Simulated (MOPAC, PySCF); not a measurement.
System: C₃H₉O, net charge 1, singlet state. SMILES: CC(C)[OH2+]
Geometry: optimised at B3LYP-D3(BJ)/def2-TZVP (unnamed code).

Unscaled harmonic wavenumbers (cm⁻¹) in rising order, each level at the stationary point that it reaches from this structure (no distance between atoms moves by over 0.3 Å); the order of modes can differ between levels, and a negative number is imaginary. B3LYP-D3(BJ)/def2-TZVP (PySCF, at the structure above): 182, 226, 263, 350, 353, 431, 510, 680, 874, 885, 941, 960, 1071, 1204, 1207, 1320, 1391, 1424, 1429, 1474, 1481, 1486, 1505, 1635, 3044, 3048, 3106, 3109, 3111, 3132, 3143, 3641, 3733.

AM1 (MOPAC): 104, 141, 154, 368, 398, 474, 594, 958, 972, 987, 1017, 1081, 1083, 1203, 1221, 1260, 1347, 1353, 1356, 1360, 1402, 1418, 1457, 1715, 3019, 3022, 3035, 3048, 3057, 3134, 3137, 3194, 3296. Zero-point energy 73.4 against 74.8 kcal/mol; where all levels lie over 400 cm⁻¹, the wavenumbers are on average 1.017 times those of B3LYP-D3(BJ)/def2-TZVP.

PM3 (MOPAC): 141, 170, 174, 371, 391, 464, 477, 898, 950, 951, 974, 982, 1011, 1122, 1133, 1168, 1325, 1353, 1358, 1380, 1381, 1391, 1419, 1623, 2853, 3042, 3045, 3066, 3067, 3153, 3155, 3645, 3800. Zero-point energy 73.5 against 74.8 kcal/mol; where all levels lie over 400 cm⁻¹, the wavenumbers are on average 0.991 times those of B3LYP-D3(BJ)/def2-TZVP.
